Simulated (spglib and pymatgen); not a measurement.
Space group I4/mmm (No. 139); a = b = 5.0353 Å, c = 17.5880 Å, α = β = γ = 90.00°

| atom | site | symmetry | x | y | z |
|---|---|---|---|---|---|
| Sr | 4e | 4mm | 0.0000 | 0.0000 | 0.1667 |
| Sr | 4c | mmm. | 0.0000 | 0.5000 | 0.0000 |
| Bi | 4e | 4mm | 0.0000 | 0.0000 | 0.3609 |
| O | 2a | 4/mmm | 0.0000 | 0.0000 | 0.0000 |

**Question.** How many optical modes are there at Γ, of which symmetry, and which show in IR and Raman spectra?

**Answer.** Point group 4/mmm, 7 atoms in the primitive cell, 21 modes. Γ = 2A1g + 2Eg + 4A2u + B2u + 5Eu. Acoustic: A2u + Eu. IR active: 3A2u + 4Eu. Raman active: 2A1g + 2Eg. Silent: B2u. (Labels as in phonopy's character tables, standard setting.)

**Question.** State what symmetry allows for the dielectric, piezoelectric and elastic tensors.

**Answer.** Point group: 4/mmm
Centre of inversion: yes
Chiral (Sohncke) group: no
Spontaneous polarisation: forbidden
Dielectric tensor: 2 independent; non-zero ε11, ε22, ε33
Piezoelectric tensor: all zero
Elastic tensor: 6 independent; non-zero C11, C12, C13, C22, C23, C33, C44, C55, C66

(Cartesian frame: a along x, b in the xy plane; Voigt indices.)

The structure is the DFT-relaxed one (GGA, GGA+U or r2SCAN) of Materials Project entry mp-1025351. Analysis: spglib and pymatgen, 0.01 Å.
